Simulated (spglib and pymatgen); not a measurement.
```cif
data_C2Co2Ho2
_chemical_formula_sum 'Ho2 Co2 C2'
_space_group_name_H-M_alt 'P42/mmc'
_space_group_IT_number 131
_space_group_name_Hall '-P 4c 2'
_cell_length_a 3.61672
_cell_length_b 3.61672
_cell_length_c 6.80649
_cell_angle_alpha 90.000
_cell_angle_beta 90.000
_cell_angle_gamma 90.000
loop_
_atom_site_label
_atom_site_type_symbol
_atom_site_symmetry_multiplicity
_atom_site_Wyckoff_symbol
_atom_site_fract_x
_atom_site_fract_y
_atom_site_fract_z
_atom_site_occupancy
Ho1 Ho 2 e 0.00000 0.00000 0.25000 1
Co1 Co 2 b 0.50000 0.50000 0.50000 1
C1 C 2 c 0.00000 0.50000 0.00000 1
```

### Question
What layers does a cut along (100) meet, and what is the surface unit cell?

### Answer
Surface mesh 3.617 Å × 6.806 Å, angle 90.0°, area 24.62 Å². The stacking repeats (up to a lateral shift) every 3.617 Å. Layers (atoms within 0.1 Å grouped), per mesh:

| layer | height (Å) | atoms | gap to next (Å) |
|---|---|---|---|
| 1 | 0.00 | C Ho2 | 1.81 |
| 2 | 1.81 | C Co2 | 1.81 |

The structure is the DFT-relaxed one (GGA, GGA+U or r2SCAN) of Materials Project entry mp-20906. Worked out with spglib and pymatgen to 0.01 Å.
